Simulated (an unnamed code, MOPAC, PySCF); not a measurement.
Process, species as SMILES: O=CC=O -> O=[C]C=O + H atom (the C-H bond breaks)

Wanted: bond dissociation energy (enthalpy at 298 K), in kcal/mol. Terms: spin-orbit terms left out; 6-31G* and kin with 6d, 5d where marked; 6-311+G** with 5d; non-relativistic; frozen cores in correlated levels; open shells spin-unrestricted; dispersion terms only where a functional's name holds one. First-principles rows: single points at B3LYP-D3(BJ) geometries (unnamed code), with unscaled harmonic terms from B3LYP/6-31G* (unnamed code) at its own minima. Semi-empirical rows: MOPAC heats of formation at their own minima for 298 K. A UHF reference is markedly spin-contaminated in at least one set, which strains HF and MP2. The Hartree-Fock reference of O=CC=O is unstable towards a lower, spin-broken solution.

```json
[
 {"level": "PM3", "program": "MOPAC", "bond dissociation energy (enthalpy at 298 K) (kcal/mol)": "74.3"},
 {"level": "PM6", "program": "MOPAC", "bond dissociation energy (enthalpy at 298 K) (kcal/mol)": "65.3"},
 {"level": "MNDO", "program": "MOPAC", "bond dissociation energy (enthalpy at 298 K) (kcal/mol)": "76.2"},
 {"level": "HF/6-31G*", "program": "unnamed code", "bond dissociation energy (enthalpy at 298 K) (kcal/mol)": "69.6"},
 {"level": "PBE/STO-3G", "program": "unnamed code", "bond dissociation energy (enthalpy at 298 K) (kcal/mol)": "95.3"},
 {"level": "BP86/6-31G* (5d)", "program": "PySCF", "bond dissociation energy (enthalpy at 298 K) (kcal/mol)": "80.2"},
 {"level": "B3LYP/6-311+G**", "program": "unnamed code", "bond dissociation energy (enthalpy at 298 K) (kcal/mol)": "81.2"},
 {"level": "M06-2X/6-311+G**", "program": "PySCF", "bond dissociation energy (enthalpy at 298 K) (kcal/mol)": "84.1"},
 {"level": "MP2/6-311+G**", "program": "unnamed code", "bond dissociation energy (enthalpy at 298 K) (kcal/mol)": "90.2"},
 {"level": "B3LYP/def2-TZVPD", "program": "unnamed code", "bond dissociation energy (enthalpy at 298 K) (kcal/mol)": "80.4"}
]
```

No value to compare with is used here. The 9 habitual levels span 65.3 (PM6) to 95.3 kcal/mol (PBE/STO-3G); B3LYP/def2-TZVPD gives 80.4.

The levels are drawn from those run, B3LYP/6-31G* more often than the rest, none by its result; left out are runs that failed, that the program found above a lower state of the same kind, or whose <S^2> lies over 0.5 above the pure value.
